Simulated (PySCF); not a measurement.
SMILES O(C)/C=C\c1sccc1 (C7H8OS) (GFN2-xTB optimised geometry):

```
17

C     -3.431    -0.549     0.002
O     -2.027    -0.492    -0.010
C     -1.376    -1.681    -0.002
C     -0.038    -1.749     0.001
C      0.831    -0.610     0.000
C      2.202    -0.610     0.000
C      2.757     0.683     0.000
C      1.809     1.656     0.000
S      0.214     1.014    -0.001
H     -3.779     0.482    -0.033
H     -3.815    -1.092    -0.867
H     -3.802    -1.026     0.916
H     -1.988    -2.575     0.000
H      0.434    -2.719     0.005
H      2.787    -1.513     0.000
H      3.815     0.878     0.000
H      1.950     2.719     0.000
```

Calculation: PySCF with PBE0/def2-SVP.

Question: What are the frontier orbital energies and the dipole moment?

Answer: HOMO-2 -7.76 eV, HOMO-1 -6.85 eV, HOMO -5.55 eV, LUMO -0.56 eV, LUMO+1 1.53 eV; dipole moment 2.36 D.

Meta-Löwdin charges at PBE0/def2-SVP: C1 -0.08, O2 -0.33, C3 0.07, C4 -0.17, C5 -0.10, C6 -0.15, C7 -0.14, C8 -0.25, S9 0.26, H10 0.12, H11 0.10, H12 0.10, H13 0.10, H14 0.12, H15 0.11, H16 0.11, H17 0.12.
